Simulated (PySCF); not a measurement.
Gas-phase reaction: GaCl + Cl2 ⇌ GaCl3

Method: PySCF energies (xtb for GFN2) plus ideal-gas RRHO corrections (1 bar). † marks an energy on the PBE0/def2-TZVP geometry and frequencies; other levels use their own. All species are closed-shell singlets. Ga: all electrons, no relativistic terms. The harmonic model lacks anharmonicity and excited electronic states, which grow with temperature; levels with a mode under 35 cm⁻¹ are left out.

| level | ΔE electronic, kJ | ΔH°(298 K), kJ | ΔS°(298 K), J/K | ΔG°(1400 K), kJ |
|---|---|---|---|---|
| BLYP/def2-TZVP† | -312 | -309 | -137 | -124 |
| GFN2-xTB | -335 | -332 | -132 | -156 |
| M06-2X/def2-TZVP† | -400 | -397 | -137 | -212 |
| PBE/def2-SVP | -374 | -371 | -137 | -187 |
| PBE0/def2-QZVP† | -374 | -370 | -137 | -186 |
| PBE0/def2-SVP† | -407 | -404 | -137 | -219 |
ΔH° is lowest at PBE0/def2-SVP† and highest at BLYP/def2-TZVP†. No reference value is set beside these.
